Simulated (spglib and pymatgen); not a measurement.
Space group Pnma (No. 62); a = 7.9896 Å, b = 5.1280 Å, c = 9.5743 Å, α = β = γ = 90.00°

```tsv
atom	site	symmetry	x	y	z
Ca	4c	.m.	0.1582	0.2500	0.5718
Ca	4c	.m.	0.0210	0.2500	0.1851
Pb	4c	.m.	0.2491	0.7500	0.3937
```

In the conventional cell, repeated periodically, the Ca atom at (0.0210, 0.2500, 0.1851) of the first cell is replaced by Sc; no atom relaxes.

Task: Give the symmetry of the changed crystal and its independent sites.

Result: Monoclinic, point group m (order 2, from 8), Pearson symbol mP12. Geometry alone; nothing is said of energy. Sites in one of the equivalent settings:

Space group Pm (No. 6); a = 7.9896 Å, b = 5.1280 Å, c = 9.5743 Å, α = β = γ = 90.00°

```tsv
atom	site	symmetry	x	y	z
Ca	1b	m	0.8418	0.5000	0.4282
Ca	1a	m	0.1582	0.0000	0.5718
Ca	1a	m	0.6582	0.0000	0.9282
Ca	1b	m	0.3418	0.5000	0.0718
Ca	1b	m	0.9790	0.5000	0.8149
Sc	1a	m	0.0210	0.0000	0.1851
Ca	1a	m	0.5210	0.0000	0.3149
Ca	1b	m	0.4790	0.5000	0.6851
Pb	1b	m	0.2491	0.5000	0.3937
Pb	1a	m	0.7509	0.0000	0.6063
Pb	1a	m	0.2509	0.0000	0.8937
Pb	1b	m	0.7491	0.5000	0.1063
```

The structure is the DFT-relaxed one (GGA, GGA+U or r2SCAN) of Materials Project entry mp-30478. Analysis: spglib and pymatgen, 0.01 Å.
